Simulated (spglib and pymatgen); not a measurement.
# Ta$_{5}$Ge$_{3}$ in I4/mcm

Space group I4/mcm (No. 140); a = b = 10.113 Å, c = 5.162 Å, α = β = γ = 90.00°

```tsv
atom	site	symmetry	x	y	z
Ta	16k	m..	0.0748	0.2233	0.0000
Ta	4b	-42m	0.0000	0.5000	0.2500
Ge	8h	m.2m	0.3334	0.1666	0.0000
Ge	4a	422	0.0000	0.0000	0.2500
```

In the conventional cell, repeated periodically, the Ta atom at (0.0000, 0.5000, 0.2500) of the first cell is removed; no atom relaxes.

### Question
Which space group has the crystal after this change?

### Answer
Tetragonal, point group -42m (order 8, from 16), Pearson symbol tP31. Geometry alone; nothing is said of energy. Sites in one of the equivalent settings:

Space group P-42m (No. 111); a = 10.1133 Å, b = 10.1133 Å, c = 5.1618 Å, α = 90.00°, β = 90.00°, γ = 90.00°

```tsv
atom	site	symmetry	x	y	z
Ta	8o	1	0.2233	0.4252	0.2500
Ta	1b	-42m	0.5000	0.5000	0.5000
Ge	4n	..m	0.3334	0.3334	0.7500
Ge	2f	222.	0.0000	0.5000	0.5000
Ge	2e	222.	0.0000	0.5000	0.0000
Ta	8o	1	0.0748	0.7233	0.2500
Ta	1a	-42m	0.0000	0.0000	0.0000
Ta	1c	-42m	0.0000	0.0000	0.5000
Ge	4n	..m	0.1666	0.1666	0.2500
```

Coordinates from mp-17615 of the Materials Project (computed, not measured). Worked out with spglib and pymatgen to 0.01 Å.
